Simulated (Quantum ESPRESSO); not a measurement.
```yaml
crystal:
  lattice:
    - [0.00000, 5.88042, 5.88042]
    - [5.88042, 0.00000, 5.88042]
    - [5.88042, 5.88042, 0.00000]
  atoms:
    - { symbol: Cs, position: [0.75000, 0.75000, 0.75000] }
    - { symbol: Cs, position: [0.25000, 0.25000, 0.25000] }
    - { symbol: Cs, position: [0.50000, 0.50000, 0.50000] }
    - { symbol: Tl, position: [0.00000, 0.00000, 0.00000] }
    - { symbol: Cl, position: [0.77682, 0.22318, 0.22318] }
    - { symbol: Cl, position: [0.22318, 0.77682, 0.77682] }
    - { symbol: Cl, position: [0.22318, 0.77682, 0.22318] }
    - { symbol: Cl, position: [0.77682, 0.22318, 0.77682] }
    - { symbol: Cl, position: [0.22318, 0.22318, 0.77682] }
    - { symbol: Cl, position: [0.77682, 0.77682, 0.22318] }
```
Geometry: a computed entry of the Materials Project; it was not checked against measured cells. It is Cs3TlCl6 in Fm-3m; whether this form has been observed was not checked. Stability against distortions was not tested.

A lattice sum over point charges, one formal value an element (Cs +1, Tl +3, Cl -1), with no Sternheimer factor, costs far less than a self-consistent run. Taken along the main axis of each site's self-consistent tensor, it gives:

| site | V along that axis, point charges (a.u.) |
|---|---|
| Cl (atoms 5, 6, 7, 8, 9, 10) | 0.042 |

Task: How do the values of the PAW reconstruction of the field gradient on a scalar-relativistic PBE ground state (a modified build of Quantum ESPRESSO, JTH datasets) compare?

Result: 
```json
[
 {"site": "Cl", "Vzz, PAW (a.u.)": "1.323", "PAW over point charges": "32"}
]
```
  Cores are frozen. Against all-electron runs on small test molecules, this scheme's |Vzz| missed by −3 to −9 % on Cl.
